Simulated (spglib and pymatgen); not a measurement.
Simulated powder pattern, Cu Kα1, λ = 1.54056 Å (kinematic, ideal powder, no thermal factors, no anomalous dispersion; the 14 strongest lines at most, above 1 %, up to 2θ = 90°):

```tsv
2θ (°)	I/Imax (%)
26.88	13
27.29	7.7
32.27	61
34.19	15
34.52	100
38.37	36
43.30	22
50.75	14
55.62	17
57.11	14
59.22	20
68.27	13
68.87	11
73.77	11
```

Q: To which candidate does the pattern belong?
A. Tb2InGe2, P4/mbm (No. 127), a = b = 7.4115 Å, c = 4.1756 Å, α = β = γ = 90.00°
B. TbInCu4, F-43m (No. 216), a = b = c = 7.1783 Å, α = β = γ = 90.00°
C. TbInPt4, F-43m (No. 216), a = b = c = 7.5961 Å, α = β = γ = 90.00°
D. Tb(FeGe)2, I4/mmm (No. 139), a = b = 3.9249 Å, c = 10.8678 Å, α = β = γ = 90.00°

A: A, Tb2InGe2, P4/mbm (No. 127), a = b = 7.4115 Å, c = 4.1756 Å, α = β = γ = 90.00°

Other candidates: TbInCu4, DFT-relaxed, Materials Project mp-22229; TbInPt4, DFT-relaxed, Materials Project mp-1024984; Tb(FeGe)2, DFT-relaxed, Materials Project mp-20264.

Coordinates from mp-569996 of the Materials Project (computed, not measured). Worked out with spglib and pymatgen to 0.01 Å.
